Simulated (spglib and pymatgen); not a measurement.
# Tl₂Cu₂S₃: a form to analyse

Space group Pnma (No. 62); a = 12.7155 Å, b = 4.0137 Å, c = 12.5407 Å, α = 90.00°, β = 90.00°, γ = 90.00°

```json
[
 {"atom": "Tl", "site": "4c", "symmetry": ".m.", "x": "0.1701", "y": "0.7500", "z": "0.0747"},
 {"atom": "Tl", "site": "4c", "symmetry": ".m.", "x": "0.4364", "y": "0.2500", "z": "0.2489"},
 {"atom": "Cu", "site": "4c", "symmetry": ".m.", "x": "0.2063", "y": "0.7500", "z": "0.3426"},
 {"atom": "Cu", "site": "4c", "symmetry": ".m.", "x": "0.0798", "y": "0.2500", "z": "0.4744"},
 {"atom": "S", "site": "4c", "symmetry": ".m.", "x": "0.3723", "y": "0.2500", "z": "0.0521"},
 {"atom": "S", "site": "4c", "symmetry": ".m.", "x": "0.1173", "y": "0.2500", "z": "0.8728"},
 {"atom": "S", "site": "4c", "symmetry": ".m.", "x": "0.1392", "y": "0.2500", "z": "0.2941"}
]
```

Primitive lattice vectors (Å):
```
12.7155   0.0000   0.0000
 0.0000   4.0137   0.0000
 0.0000   0.0000  12.5407
```

Compute the reciprocal basis b1, b2, b3 (a_i·b_j = 2π δ_ij).

rows in 1/Å:
```
0.4941  0.0000  0.0000
0.0000  1.5654  0.0000
0.0000  0.0000  0.5010
```

Zone volume 0.3876 Å⁻³.

How many irreducible k-points remain of a Γ-centred 4×11×4 mesh, with time reversal?

54 of 176.

Coordinates from mp-1192902 of the Materials Project (computed, not measured). Worked out with spglib and pymatgen to 0.01 Å.
